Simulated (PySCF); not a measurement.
Gas-phase reaction: AlH + C₄H₈ (cis-2-butene) ⇌ AlH(CH₃)₂ + C₂H₂ (acetylene)

Energies from PySCF, thermal terms from the rigid-rotor harmonic-oscillator model, ideal gas at 1 bar. † marks an energy on the PBE0/def2-TZVP geometry and frequencies; other levels use their own. MP2 freezes the core. 6-31G* has spherical d functions here. All species are closed-shell singlets. B3LYP is the form with VWN-RPA correlation. AlH(CH₃)₂: computed as isolated molecules; such fragments, hydroxides, amides, oligomers or adducts are transient or little studied in the gas. MP2 isn't extrapolated to the basis-set limit.

```tsv
level	ΔH°(298 K), kJ
B3LYP/6-31G*	?
B3LYP/def2-TZVP†	-4
HF/6-31G*	?
HF/def2-TZVP†	?
M06-2X/def2-TZVP†	-9
MP2/def2-TZVPP†	?
PBE/def2-SVP	29
PBE0/def2-SVP†	31
PBE0/def2-TZVP	11
LDA/def2-TZVP†	31
ωB97X-V/def2-TZVP†	-4
```

**Question.** Fill in the missing entries.

**Answer.** 
- B3LYP/6-31G*, ΔH°(298 K), kJ: 35
- HF/6-31G*, ΔH°(298 K), kJ: 29
- HF/def2-TZVP†, ΔH°(298 K), kJ: 1
- MP2/def2-TZVPP†, ΔH°(298 K), kJ: -26
